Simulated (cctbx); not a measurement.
# Absolute structure of MgScAl

Space group Amm2 (no. 38), a = 8.6380 Å, b = 5.6330 Å, c = 9.4490 Å, α = 90.00°, β = 90.00°, γ = 90.00°.

```csv
atom,mult.,x,y,z,Ueq (Å²)
Sc1,4,0.7043,1/2,0.8407,0.0080
Sc2,4,0.8262,1/2,0.1693,0.0066
Al1,4,1/2,0.2575,0.0899,0.0071
Al2,4,0.7691,1/2,0.4941,0.0093
Mg1,2,0,1/2,0.6725,0.0074
Mg2,4,0,0.7330,0.9127,0.0083
Mg3,2,1/2,1/2,0.3339,0.0077
```

The model was made for the exercise: a known structure type with other elements put in, its volume estimated, not relaxed; displacement parameters are assumed.

Data sets are simulated with cctbx and refined with Bijvoet mates kept apart; Flack x is then fitted as the share of an inverted twin with the atoms fixed, Hooft y from the Bijvoet differences. The group is acentric but holds improper operations, so there is an absolute structure (orientation) and no hand.

Untwinned crystal. What Flack and Hooft values should come out?

| λ (Å) | extinction (unmodelled) | d min (Å) | top counts | error (%) | model | R1 | Flack x | s.u. | Hooft y | s.u. | pairs |
| --- | --- | --- | --- | --- | --- | --- | --- | --- | --- | --- | --- |
| 0.71073 | 0.1 | 0.77 | 5000 | 4 | as given | 0.0289 | 0.17 | 0.1 | 0.061 | 0.096 | 290 |
| 0.71073 | 0.1 | 0.77 | 5000 | 4 | inverted | 0.0315 | 0.82 | 0.1 | 0.940 | 0.096 | 290 |
| 1.54184 | 0 | 0.83 | 5000 | 3 | as given | 0.0194 | 0.008 | 0.01 | -0.005 | 0.015 | 231 |

With Mo Kα, x is within 3 s.u. of 0, so the absolute structure is right, though an s.u. above 0.04 can't exclude a small twin share. With Cu Kα, x is within 3 s.u. of 0, so the absolute structure is right. Inverting the model turns x into about 1 − x.

A further crystal gives:

```
  λ (Å)  extinction (unmodelled)  d min (Å)  top counts  error (%)     model      R1  Flack x   s.u.  Hooft y   s.u.  pairs
1.54184                      0.3        0.8       40000          4  as given  0.0261    0.310  0.007    0.280  0.006    256
```

**Question.** What is it?

It was simulated as an inversion twin with a fraction 0.3 of the inverted domain. Flack x is over 3 s.u. from both 0 and 1 and reads that fraction.

Measured cost of this study's runs, whether or not they are used above (cctbx, MgScAl), all on 1 thread of Arm Neoverse V2, shared host:

| run | runs | wall time |
| --- | --- | --- |
| simulated reflections | 3 | 0.28 to 0.31 s each |
| refinement | 3 | 0.45 to 0.51 s each |
| refinement (altered settings) | 1 | 0.45 s |

[Logs are printed without paths, hosts, clocks, repeated set-up lines and the standing remarks that a program may print on its own settings, such as how far it seeks lower states.]
